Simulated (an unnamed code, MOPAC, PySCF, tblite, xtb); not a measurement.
Scan of H3 (cation, charge +1), singlet: map of symmetric stretch and bend. Scanned: H-H bond length and H-H-H angle.

Levels: GFN2-xTB, 300 K electronic temperature (tblite); RHF/def2-TZVP (PySCF); PBE/def2-TZVP (PySCF); PBE0/def2-TZVP (PySCF); RHF/aug-cc-pVTZ (unnamed code); MP2/aug-cc-pVTZ = MP2 on RHF/aug-cc-pVTZ, frozen core run with the unnamed code; CCSD/aug-cc-pVTZ = CCSD on RHF/aug-cc-pVTZ, frozen core (unnamed code); CCSD(T)/aug-cc-pVTZ = CCSD(T) on RHF/aug-cc-pVTZ, frozen core (unnamed code); CASSCF(2,3)/cc-pVTZ (unnamed code); MRCISD+Q/cc-pVTZ = FIC MRCISD+Q on CASSCF(2,3)/cc-pVTZ, frozen core (unnamed code); PM3, restricted, heats of formation (MOPAC); PM7, restricted, heats of formation (MOPAC); GFN1-xTB (xtb); RKS-B3LYP/6-31G* = PySCF 2.14.0 with restricted B3LYP/6-31G*, spherical d; RKS-M06-2X/6-31G* = restricted M06-2X/6-31G*, spherical d run with PySCF; RKS-BP86/6-31G* = restricted BP86/6-31G*, spherical d in PySCF; RKS-B3LYP/6-311+G** = restricted B3LYP/6-311+G**, spherical d (PySCF 2.14.0).

Energies in kcal/mol at chosen points (x: H-H bond length (Å); y: H-H-H angle (°)), relative to x = 0.84, y = 70:

```
method               (0.74, 103)  (1.06, 153)  (1.14, 180)  (0.97, 70)  (1.06, 113)  (1.10, 70)  (0.97, 180)
-------------------  -----------  -----------  -----------  ----------  -----------  ----------  -----------
GFN2-xTB                    14.8         -4.9         -0.1        -9.6         -1.8        -6.6        -10.8
RHF                         21.3         62.0         74.7         8.2         49.6        25.3         53.3
PBE                         20.3         49.1         59.4         5.3         39.4        19.4         42.3
PBE0                        20.7         53.8         64.9         6.3         43.1        21.5         46.3
RHF/aug-cc-pVTZ             21.2         61.9         75.0         8.0         48.6        24.7         53.7
MP2/aug-cc-pVTZ             20.6         58.0         70.2         7.6         46.1        23.8         50.1
CCSD/aug-cc-pVTZ            20.3         54.2         65.5         7.0         43.4        22.5         46.7
CCSD(T)/aug-cc-pVTZ         20.3         54.2         65.5         7.0         43.4        22.5         46.7
CASSCF(2,3)/cc-pVTZ         20.4         51.9         62.6         6.2         41.6        21.0         44.8
MRCISD+Q/cc-pVTZ            20.3         54.3         65.6         7.0         43.7        22.7         46.8
PM3                         12.4         59.9         77.5        14.0         51.3        37.5         43.4
PM7                         25.7         69.0         88.9         9.9         61.2        39.0         51.4
GFN1-xTB                    11.0         18.3         25.7         3.1         17.1        12.2         11.3
RKS-B3LYP/6-31G*            17.7         45.1         55.1         8.3         39.4        24.1         36.6
RKS-M06-2X/6-31G*           19.0         49.1         59.6         9.8         43.3        26.6         40.1
RKS-BP86/6-31G*             17.9         43.0         52.3         7.5         37.5        22.6         35.0
RKS-B3LYP/6-311+G**         20.0         51.8         62.7         6.2         41.6        21.2         44.4
```
